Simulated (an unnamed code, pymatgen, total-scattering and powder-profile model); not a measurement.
**Polymorphs of Cd₃Mo by powder diffraction**

Calculated pattern (pymatgen): kinematic powder X-ray diffraction, neutral independent atoms without anomalous dispersion, Lorentz-polarisation factor of an unpolarised beam without monochromator, no thermal factor.

Reference patterns for X-rays of λ = 0.3542 Å (the strongest 22 lines at most, each phase's strongest in the range = 100):

A. Cd3Mo: Pm-3m, a = 4.246 Å, 4 atoms in the cell, 9.40 g/cm³.

d 2.451 Å (100, 111), d 2.123 Å (51, 200), d 1.501 Å (37, 220), d 1.280 Å (45, 311), d 1.226 Å (13, 222)

B. Cd3Mo: I4/mmm, a = 4.179 Å, c = 8.954 Å, 8 atoms in the cell, 9.20 g/cm³.

d 2.466 Å (100, 112), d 2.239 Å (19, 004), d 2.089 Å (32, 200), d 1.527 Å (25, 204), d 1.477 Å (12, 220), d 1.332 Å (17, 116), d 1.267 Å (29, 312), d 1.233 Å (13, 224), d 1.119 Å (2.4, 008)

All phases are invented structures, not known compounds.

Simulated profile: kinematic lines, pseudo-Voigt shape with a Gaussian part from the instrument and a Lorentzian part 0.9λ/(D cos θ) + 4ε tan θ from the sample; no absorption or asymmetry.

The scan: Cu Kα1+Kα2 X-rays, λ = 1.5406 Å (Kα1); 10° to 75° in steps of 0.02°; instrument width H² = U tan²θ + V tan θ + W with U = 0.0144, V = -0.00119, W = 0.00525 deg²; strongest peak 100000 counts, Poisson noise, background 2 % of it at low angle. Picked peaks:

```tsv
2θ (°)	height
23.485	0.5
36.404	100.0
40.257	18.0
40.355	9.1
43.268	27.7
43.377	14.1
60.572	15.9
60.738	8.0
62.849	6.9
63.022	3.4
70.656	8.6
70.860	4.4
74.859	14.0
```

Some picked peaks are Kα2 partners.

Q: Which form is this?

B (Cd3Mo, I4/mmm): its lines 112 (d = 2.466 Å) at 36.40°, 200 (d = 2.089 Å) at 43.27°, 204 (d = 1.527 Å) at 60.57° and 312 (d = 1.267 Å) at 74.86° stand free of the others.

The sample is form B alone (an ideal sample).

Measured cost of this study's runs, whether or not they are used above (Cd3Mo), all on 4 threads of Arm Neoverse V1, shared host:

| program | run | level | atoms | k-mesh | cutoff | runs | wall time |
| --- | --- | --- | --- | --- | --- | --- | --- |
| pymatgen | X-ray powder pattern | – | – | – | – | 2 | 1.4 s each |
| unnamed code | cell relaxation | PBE | 4 | 6×6×6 | 420 eV | 1 | 4.4 s |
| unnamed code | cell relaxation | PBE | 4 | 9×9×9 | 420 eV | 1 | 19 s |

[Logs are printed without paths, hosts, clocks, repeated set-up lines and the standing remarks that a program may print on its own settings, such as how far it seeks lower states.]

[A formula made up here can match a known compound.]
